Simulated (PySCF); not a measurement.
Gas-phase reaction: (CH₃)₃SiH + 2 SiH + 3 H → 3 CH₃SiH₂

Method: PySCF energies plus ideal-gas RRHO corrections (1 bar). † marks an energy on the PBE0/def2-TZVP geometry and frequencies; other levels use their own. 6-31G* has spherical d functions here. Open shells (unrestricted): SiH (multiplicity 2, electronic degeneracy 4), H (multiplicity 2), CH₃SiH₂ (multiplicity 2); the rest are closed-shell singlets. Spin-orbit splitting is ignored; it lowers the true energy and changes the entropy of SiH. B3LYP is the form with VWN-RPA correlation. CH₃SiH₂: computed as isolated molecules; such fragments, hydroxides, amides, oligomers or adducts are transient or little studied in the gas. The harmonic model lacks anharmonicity and excited electronic states, which grow with temperature; levels with a mode under 35 cm⁻¹ are left out. Internal rotation in (CH₃)₃SiH, CH₃SiH₂ is treated as a harmonic vibration of one conformer, which makes the entropy rough.

```
level              ΔE electronic, kJ  ΔH°(298 K), kJ  ΔS°(298 K), J/K  ΔG°(1000 K), kJ
-----------------  -----------------  --------------  ---------------  ---------------
B3LYP/6-31G*                    -875            -825             -269             -537
B3LYP/def2-TZVP†                -881            -832             -268             -544
HF/6-31G*                       -719            -664             -270             -373
HF/def2-TZVP†                   -739            -689             -268             -401
PBE/def2-SVP                    -873            -826             -268             -540
PBE0/def2-TZVP                  -882            -832             -268             -545
r2SCAN/def2-TZVP†               -922            -873             -268             -585
LDA/def2-TZVP†                  -964            -914             -268             -627
```
ΔH° is lowest at LDA/def2-TZVP† and highest at HF/6-31G*. No reference value is set beside these.
